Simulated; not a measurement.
Consider the adsorption energy of OH on slab B, per molecule. Reaction: cell B + OH (gas) → cell A. A negative value means that the right-hand side lies lower.

Cell A: a slab of PbS (rock salt, Fm-3m) cut along (111), 45 atoms, hexagonal cell of 8.39 Å (61.0 Å²), symmetry P3m1 within 0.02 Å, 17.9 Å thick under 16 Å of vacuum, in-plane vectors held at the crystal's; planes from bottom to top: I4 | Pb4 | S4 | Pb4 | S4 | Pb4 | S4 | Pb4 | S4 | Pb4 | O | HI3, its two faces unlike (dipole correction applied); added, foreign or displaced atoms, above the top plane and below the bottom plane: four times I bound to 3 Pb at 3.20 Å; three times I bound to 3 Pb at 3.22–3.25 Å; OH bound through O to 3 Pb at 2.51 Å; against B it holds OH more, on a cell with four atoms a plane; spin state with PBE: run without spin, k-point mesh 3×3×1.
```
CELL_PARAMETERS angstrom
      8.39219     0.00000     0.00000
     -4.19610     7.26785     0.00000
      0.00000     0.00000    34.22301
ATOMIC_POSITIONS crystal
  I  0.16669 0.33337 0.23606
  I  0.16669 0.83331 0.23606
  I  0.66667 0.33333 0.23616
  I  0.66663 0.83331 0.23606
  Pb 0.00000 0.00000 0.29706
  Pb 0.00031 0.50015 0.29720
  Pb 0.49985 0.99969 0.29720
  Pb 0.49985 0.50015 0.29720
  S  0.33340 0.16670 0.34714
  S  0.33333 0.66667 0.34717
  S  0.83330 0.16670 0.34714
  S  0.83330 0.66660 0.34714
  Pb 0.16633 0.33267 0.39739
  Pb 0.16633 0.83367 0.39739
  Pb 0.66667 0.33333 0.39709
  Pb 0.66733 0.83367 0.39739
  S  0.00000 0.00000 0.44708
  S  0.00015 0.50007 0.44712
  S  0.49993 0.99985 0.44712
  S  0.49993 0.50007 0.44712
  Pb 0.33472 0.16736 0.49745
  Pb 0.33333 0.66667 0.49682
  Pb 0.83264 0.16736 0.49745
  Pb 0.83264 0.66528 0.49745
  S  0.16657 0.33313 0.54714
  S  0.16657 0.83343 0.54714
  S  0.66667 0.33333 0.54726
  S  0.66687 0.83343 0.54714
  Pb 0.00000 0.00000 0.59614
  Pb 0.00303 0.50152 0.59774
  Pb 0.49848 0.99697 0.59774
  Pb 0.49848 0.50152 0.59774
  S  0.33415 0.16708 0.64702
  S  0.33333 0.66667 0.64759
  S  0.83292 0.16708 0.64702
  S  0.83292 0.66585 0.64702
  Pb 0.16093 0.32186 0.69798
  Pb 0.16093 0.83907 0.69798
  Pb 0.66667 0.33333 0.69715
  Pb 0.67814 0.83907 0.69798
  I  0.99764 0.49882 0.75951
  I  0.50118 0.00236 0.75951
  I  0.50118 0.49882 0.75951
  O  0.00000 0.00000 0.72485
  H  0.00000 0.00000 0.75332
```

Cell B: a slab of PbS (rock salt, Fm-3m) cut along (111), 43 atoms, hexagonal cell of 8.39 Å (61.0 Å²), symmetry P3m1 within 0.02 Å, 17.9 Å thick under 16 Å of vacuum, in-plane vectors held at the crystal's; planes from bottom to top: I4 | Pb4 | S4 | Pb4 | S4 | Pb4 | S4 | Pb4 | S4 | Pb4 | I3; added, foreign or displaced atoms, above the top plane and below the bottom plane: four times I bound to 3 Pb at 3.20 Å; three times I bound to 3 Pb at 3.21–3.24 Å; partly filled levels (a metallic host or states in the gap) with PBE; spin state with PBE: no moments, k-point mesh 3×3×1.
```
CELL_PARAMETERS angstrom
      8.39219     0.00000     0.00000
     -4.19610     7.26785     0.00000
      0.00000     0.00000    34.00307
ATOMIC_POSITIONS crystal
  I  0.16693 0.33386 0.23674
  I  0.16693 0.83307 0.23674
  I  0.66667 0.33333 0.23675
  I  0.66614 0.83307 0.23674
  Pb 0.00000 0.00000 0.29816
  Pb 0.99988 0.49994 0.29813
  Pb 0.50006 0.00012 0.29813
  Pb 0.50006 0.49994 0.29813
  S  0.33238 0.16619 0.34891
  S  0.33333 0.66667 0.34890
  S  0.83381 0.16619 0.34891
  S  0.83381 0.66762 0.34891
  Pb 0.16696 0.33391 0.39866
  Pb 0.16696 0.83304 0.39866
  Pb 0.66667 0.33333 0.39883
  Pb 0.66609 0.83304 0.39866
  S  0.00000 0.00000 0.44998
  S  0.99816 0.49908 0.45013
  S  0.50092 0.00184 0.45013
  S  0.50092 0.49908 0.45013
  Pb 0.33192 0.16596 0.49891
  Pb 0.33333 0.66667 0.49940
  Pb 0.83404 0.16596 0.49891
  Pb 0.83404 0.66808 0.49891
  S  0.16793 0.33587 0.55126
  S  0.16793 0.83207 0.55126
  S  0.66667 0.33333 0.55228
  S  0.66413 0.83207 0.55126
  Pb 0.00000 0.00000 0.59941
  Pb 0.99770 0.49885 0.59945
  Pb 0.50115 0.00230 0.59945
  Pb 0.50115 0.49885 0.59945
  S  0.33331 0.16665 0.65116
  S  0.33333 0.66667 0.65894
  S  0.83335 0.16665 0.65116
  S  0.83335 0.66669 0.65116
  Pb 0.16436 0.32872 0.70057
  Pb 0.16436 0.83564 0.70057
  Pb 0.66667 0.33333 0.70107
  Pb 0.67128 0.83564 0.70057
  I  0.99965 0.49983 0.76327
  I  0.50017 0.00035 0.76327
  I  0.50017 0.49983 0.76327
```

Reference: an isolated OH molecule (doublet) in a box of 11 × 11 × 13 Å.

All numbers come from an electronic-structure code, plane waves with PAW, the program's default PAW set, cutoff 420 eV, 500 eV for r2SCAN. The structures are at rest with PBE+D3(BJ), within the held lattices; other levels are single points on them. Neutral cells; Fermi-Dirac smearing of at most 0.05 eV in the solids, energies taken to zero width. The lattices are those relaxed with PBE+D3(BJ), so at other levels the solids can be strained, which adds to the spread. Larger cells are relaxed from a start prepared with the learned potential CHGNet, on a coarser mesh till forces fall under 0.03 eV/Å, which some starts already meet. A dispersion term (D3(BJ), or D4 for r2SCAN) was computed beside these levels and is taken off wherever the name lacks it. The PAW files were made for PBE and serve at the other functionals too. Space groups of crystals are read within 0.01 Å. Nuclei at rest; no vibrational terms. Cells are local rest points, mostly with their start's symmetry. Spin-orbit coupling is left out. Values are for these cell sizes. The state moves with the level: B has a net moment of 0.4 μB with r2SCAN and 0.0 μB with PBE. The state moves with the level: B has a net moment of 0.4 μB with r2SCAN+D4 and 0.0 μB with PBE. Cell A has symmetry P3m1 within 0.02 Å and got no random move, so less symmetric positions, which may lie lower, weren't tried.

**Question.** What is the computed value (r2SCAN+D4)?

**Answer.** -4.21 eV, for cell B + OH (gas) → cell A.

**Question.** What do the other levels give, and how wide is the spread?

**Answer.** 
| Level | value (eV) | less r2SCAN+D4 |
|---|---|---|
| PBE | -3.97 | 0.24 |
| PBE+D3(BJ) | -4.17 | 0.04 |
| r2SCAN | -4.12 | 0.09 |

The levels shown span 0.24 eV, from r2SCAN+D4 (-4.21) to PBE (-3.97).
